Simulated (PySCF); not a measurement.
Gas-phase reaction: CH₃SiH + CH₃SiH₃ + C₄H₁₀ (isobutane) = 2 (CH₃)₃SiH

Method: PySCF energies plus ideal-gas RRHO corrections (1 bar). † marks an energy on the PBE0/def2-TZVP geometry and frequencies; other levels use their own. MP2 freezes the core. All species are closed-shell singlets. CH₃SiH: computed as isolated molecules; such fragments, hydroxides, amides, oligomers or adducts are transient or little studied in the gas. MP2 isn't extrapolated to the basis-set limit; its ΔH°(298 K) is -317.1 kJ in def2-SVP and -362.5 kJ in def2-TZVPP. The harmonic model lacks anharmonicity and excited electronic states, which grow with temperature; levels with a mode under 35 cm⁻¹ are left out. Internal rotation in CH₃SiH, CH₃SiH₃, C₄H₁₀ (isobutane), (CH₃)₃SiH is treated as a harmonic vibration of one conformer, which makes the entropy rough.

ΔH° and ΔS° at 298 K: BLYP/def2-TZVP† -312 kJ, -147 J/K; MP2/def2-SVP† -317 kJ, -147 J/K; MP2/def2-TZVPP† -362 kJ, -147 J/K; PBE/def2-TZVP† -340 kJ, -147 J/K; PBE0/def2-TZVP -351 kJ, -147 J/K.

### Question
With the heat capacities included, give log10 K (1 bar) at 500, 800, 1000, 1200, 1800 K from BLYP/def2-TZVP†, MP2/def2-SVP†, MP2/def2-TZVPP†, PBE/def2-TZVP†, PBE0/def2-TZVP.

### Answer
| T (K) | BLYP/def2-TZVP† | MP2/def2-SVP† | MP2/def2-TZVPP† | PBE/def2-TZVP† | PBE0/def2-TZVP |
|---|---|---|---|---|---|
| 500 | 25.0 | 25.6 | 30.3 | 28.0 | 29.1 |
| 800 | 13.1 | 13.5 | 16.4 | 14.9 | 15.6 |
| 1000 | 9.2 | 9.5 | 11.8 | 10.7 | 11.2 |
| 1200 | 6.6 | 6.9 | 8.8 | 7.8 | 8.3 |
| 1800 | 2.4 | 2.6 | 3.9 | 3.2 | 3.5 |
